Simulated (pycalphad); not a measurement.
All values are pycalphad results on the COST 507 light-alloy database (1999) (1 atm), not direct measurements. The database dates from 1999; later assessments differ in places, in temperatures and in the compounds included. Phase fractions are per mole of atoms. Kinetics are ignored, which matters at the lower temperatures.

### Question
Give the equilibrium state of Zr-12.3V (at.%) at 327 °C.

### Answer
```
T = 600.00 K, P = 101325 Pa, N = 1 mol of atoms
G = -26317 J/mol, H = 8134 J/mol, S = 57.42 J/(mol K)  (SER reference)
chemical potentials (J/mol): Zr -26701, V -23583
phase             fraction      x(Zr)       x(V)
HCP_A3              0.8175     0.9984     0.0016
V2ZR                0.1825     0.3333     0.6667
```

### Question
Give the equilibrium state of Zr-12.3V (at.%) at 1477 °C.

### Answer
```
T = 1750.00 K, P = 101325 Pa, N = 1 mol of atoms
G = -118170 J/mol, H = 49946 J/mol, S = 96.07 J/(mol K)  (SER reference)
chemical potentials (J/mol): Zr -119695, V -107291
phase             fraction      x(Zr)       x(V)
BCC_A2              0.8933     0.8980     0.1020
LIQUID              0.1067     0.7009     0.2991
```

Database names, with the compositions (at.%) that they take in these runs: V2ZR: V 67 Zr 33. BCC_A2 is bcc; HCP_A3 is hcp.
